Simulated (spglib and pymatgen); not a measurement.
Total pair distribution g(r) of the ideal crystal, all pairs weighted alike, broadened by a Gaussian of σ = 0.08 Å:

(r (Å), g(r)): (1.5, 0.00); (1.6, 0.01); (1.7, 0.36); (1.8, 2.14); (1.9, 2.69); (2.0, 0.71); (2.1, 0.04); (2.2, 0.01); (2.3, 0.27); (2.4, 1.46); (2.5, 2.07); (2.6, 1.26); (2.7, 0.95); (2.8, 1.05); (2.9, 1.02); (3.0, 0.65); (3.1, 0.98); (3.2, 1.43); (3.3, 1.20); (3.4, 1.19); (3.5, 1.37); (3.6, 1.16); (3.7, 1.13); (3.8, 1.38); (3.9, 1.52); (4.0, 0.99); (4.1, 0.33); (4.2, 0.36); (4.3, 0.70); (4.4, 0.74); (4.5, 0.52); (4.6, 0.64); (4.7, 0.82); (4.8, 1.17); (4.9, 1.40); (5.0, 1.14); (5.1, 0.75); (5.2, 0.81); (5.3, 0.96); (5.4, 1.30); (5.5, 1.56); (5.6, 1.41); (5.7, 1.28); (5.8, 1.20); (5.9, 0.80); (6.0, 0.69)

Task: To which candidate does the pair distribution belong?
A) Eu3InO, Pm-3m (No. 221), a = b = c = 5.0526 Å, α = β = γ = 90.00°
B) EuIO, P4/nmm, origin choice 1 (No. 129), a = b = 4.0091 Å, c = 9.6480 Å, α = β = γ = 90.00°
C) Eu2TiO4, I4/mmm (No. 139), a = b = 3.8889 Å, c = 12.3567 Å, α = β = γ = 90.00°
D) Eu(CuO2)2, I4₁/a, origin choice 1 (No. 88), a = b = 5.7626 Å, c = 9.6210 Å, α = β = γ = 90.00°

Result: D, Eu(CuO2)2, I4₁/a, origin choice 1 (No. 88), a = b = 5.7626 Å, c = 9.6210 Å, α = β = γ = 90.00°

Other candidates: Eu2TiO4, DFT-relaxed, Materials Project mp-1025200; Eu3InO, DFT-relaxed, Materials Project mp-1069296; EuIO, DFT-relaxed, Materials Project mp-600622.

Structure: Materials Project mp-9418, relaxed with DFT. (spglib and pymatgen; tolerance 0.01 Å.)
